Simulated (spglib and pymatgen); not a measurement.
Space group C2/m (No. 12); a = 12.8368 Å, b = 3.9904 Å, c = 9.6622 Å, α = γ = 90.00°, β = 122.80°

```json
[
 {"atom": "Eu", "site": "4i", "symmetry": "m", "x": "0.3396", "y": "0.0000", "z": "0.4450"},
 {"atom": "Eu", "site": "4i", "symmetry": "m", "x": "0.0443", "y": "0.0000", "z": "0.8024"},
 {"atom": "Br", "site": "4i", "symmetry": "m", "x": "0.1705", "y": "0.5000", "z": "0.1235"},
 {"atom": "O", "site": "4i", "symmetry": "m", "x": "0.1475", "y": "0.0000", "z": "0.4252"},
 {"atom": "O", "site": "4i", "symmetry": "m", "x": "0.4498", "y": "0.0000", "z": "0.3148"}
]
```

**Question.** List the spots of the zero-order Laue zone for the beam along [112].

**Answer.** one of each Friedel pair, out to 0.80 1/Å (kinematic intensities, thin crystal, no double diffraction; above 0.5 % of the strongest):

```
hkl      g (1/Å)  d (Å)  I (%)
-------  -------  -----  -----
1 1 -1     0.272  3.671    2.5
4 0 -2     0.315  3.176    100
3 -1 -1    0.344  2.909    3.6
3 1 -2     0.356  2.811    3.0
0 2 -1     0.516  1.938    1.6
2 2 -2     0.545  1.836    1.5
4 -2 -1    0.595  1.680    1.8
7 -1 -3    0.600  1.666     15
4 2 -3     0.614  1.629    5.1
8 0 -4     0.630  1.588     15
6 -2 -2    0.688  1.454    1.6
9 -1 -4    0.746  1.341    0.9
9 1 -5     0.762  1.312    3.3
1 -3 1     0.775  1.290    2.2
1 3 -2     0.781  1.281     21
8 -2 -3    0.800  1.249    2.5
```

Coordinates from mp-605786 of the Materials Project (computed, not measured). (spglib and pymatgen; tolerance 0.01 Å.)
